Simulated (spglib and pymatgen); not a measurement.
```cif
data_O16Pb4Se4
_chemical_formula_sum 'Pb4 Se4 O16'
_space_group_name_H-M_alt 'P21/c'
_space_group_IT_number 14
_space_group_name_Hall '-P 2ybc'
_cell_length_a 6.97765
_cell_length_b 7.43367
_cell_length_c 8.78504
_cell_angle_alpha 90.000
_cell_angle_beta 127.294
_cell_angle_gamma 90.000
loop_
_atom_site_label
_atom_site_type_symbol
_atom_site_symmetry_multiplicity
_atom_site_Wyckoff_symbol
_atom_site_fract_x
_atom_site_fract_y
_atom_site_fract_z
_atom_site_occupancy
Pb1 Pb 4 e 0.18774 0.64802 0.28428 1
Se1 Se 4 e 0.31347 0.16430 0.19526 1
O1 O 4 e 0.59352 0.20833 0.38183 1
O2 O 4 e 0.34430 0.10880 0.02702 1
O3 O 4 e 0.18783 0.00410 0.23751 1
O4 O 4 e 0.13290 0.34217 0.11755 1
```

Q: Compute the powder pattern for Cu Kα1 radiation (λ = 1.54056 Å).

A: Simulated powder pattern, Cu Kα1, λ = 1.54056 Å (kinematic, ideal powder, no thermal factors, no anomalous dispersion; the 30 strongest lines at most, above 1 %, up to 2θ = 90°):

```tsv
2θ (°)	d (Å)	I/Imax (%)	hkl
17.40	5.092	8.7	(011)
17.68	5.013	18	(-1 1 1)
19.95	4.448	17	(110)
23.51	3.780	9.0	(-1 1 2)
23.92	3.717	9.9	(020)
25.47	3.494	53	(002)
27.15	3.282	100	(021)
28.20	3.162	18	(012)
28.89	3.088	65	(-2 1 2)+(120)
29.04	3.073	25	(-2 1 1)
32.23	2.775	23	(200)
34.08	2.628	16	(-2 1 3)
34.46	2.600	17	(210)
35.91	2.498	7.7	(-2 2 1)
38.65	2.328	10	(-1 3 1)
38.87	2.315	10	(-3 0 2)
39.76	2.265	9.0	(112)
39.81	2.262	9.9	(-1 2 3)
42.92	2.105	28	(-2 1 4)
45.37	1.997	25	(-2 3 1)
45.94	1.974	14	(023)
46.96	1.933	8.0	(-3 2 3)
48.58	1.873	21	(221)
48.97	1.858	29	(-2 3 3)+(040)
50.79	1.796	8.1	(041)
53.09	1.723	9.4	(202)
53.86	1.701	8.1	(014)
64.41	1.445	9.2	(-4 2 5)
68.89	1.362	7.8	(-2 5 2)
71.67	1.316	8.5	(-4 3 1)
```

The structure is the DFT-relaxed one (GGA, GGA+U or r2SCAN) of Materials Project entry mp-22342. By spglib and pymatgen, symprec 0.01 Å.
